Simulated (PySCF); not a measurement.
C4H5BO2, SMILES C1(=O)B(OC1)C=C. Geometry optimised at PBE0-D3(BJ)/def2-SVP. This is a generated structure with no PubChem entry under its InChIKey; it may be hypothetical. The values are those of a single conformer.

All values below come from PySCF with PBE0-D3(BJ)/def2-SVP.

Harmonic wavenumbers (cm⁻¹): 96, 113, 185, 255, 362, 479, 494, 634, 681, 705, 937, 945, 1007, 1027, 1029, 1047, 1161, 1186, 1247, 1294, 1381, 1445, 1486, 1693, 1935, 3071, 3147, 3148, 3179, 3248. Rotational constants (GHz): 4.394, 2.200, 1.480; symmetry number 1.

Work out the zero-point energy and the ideal-gas rigid-rotor harmonic-oscillator thermochemistry at 298.15 K and 1 atm.

ZPE = ½ Σ hcν = ½ × 38615 cm⁻¹ = 55.20 kcal/mol. H − E(el) = 60.09 kcal/mol. Entropy in cal/(mol K): translation 39.59, rotation 27.51, vibration 15.03, total 82.13. G − E(el) = 35.61 kcal/mol. Cp = 25.61 cal/(mol K). Modes under 150 cm⁻¹ make the vibrational entropy uncertain.
